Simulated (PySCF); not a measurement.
Gas-phase reaction: 2 SnH₃Cl + 4 HCl = 2 SnCl₃ + 5 H₂

Method: PySCF energies plus ideal-gas RRHO corrections (1 bar). † marks an energy on the PBE0/def2-TZVP geometry and frequencies; other levels use their own. MP2 and CCSD(T) freeze the core. Open shells (unrestricted): SnCl₃ (multiplicity 2); the rest are closed-shell singlets. B3LYP is the form with VWN-RPA correlation. Sn: scalar-relativistic def2 core potential, no spin-orbit coupling. SnH₃Cl, SnCl₃: computed as isolated molecules; such fragments, hydroxides, amides, oligomers or adducts are transient or little studied in the gas. MP2 isn't extrapolated to the basis-set limit; its ΔH°(298 K) is -108.3 kJ in def2-SVP and -127.6 kJ in def2-TZVPP. CCSD(T) isn't extrapolated to the basis-set limit. The harmonic model lacks anharmonicity and excited electronic states, which grow with temperature; levels with a mode under 35 cm⁻¹ are left out. Soft modes under 120 cm⁻¹ make the harmonic entropy rough for SnCl₃.

| level | ΔE electronic, kJ | ΔH°(298 K), kJ | ΔS°(298 K), J/K | ΔG°(600 K), kJ |
|---|---|---|---|---|
| B3LYP/def2-TZVP† | -150 | -166 | 56 | -205 |
| BLYP/def2-TZVP† | -192 | -208 | 56 | -247 |
| CCSD(T)/def2-SVP† | -63 | -79 | 56 | -118 |
| HF/def2-TZVP† | -116 | -132 | 56 | -171 |
| MP2/def2-SVP† | -93 | -108 | 56 | -148 |
| MP2/def2-TZVPP† | -112 | -128 | 56 | -167 |
| PBE/def2-SVP | -156 | -170 | 63 | -214 |
| PBE0/def2-SVP† | -98 | -114 | 56 | -153 |
| PBE0/def2-TZVP | -120 | -136 | 56 | -175 |
| r2SCAN/def2-TZVP† | -174 | -190 | 56 | -230 |
| LDA/def2-TZVP† | -86 | -102 | 56 | -141 |
ΔH° is lowest at BLYP/def2-TZVP† and highest at CCSD(T)/def2-SVP†. No reference value is set beside these.
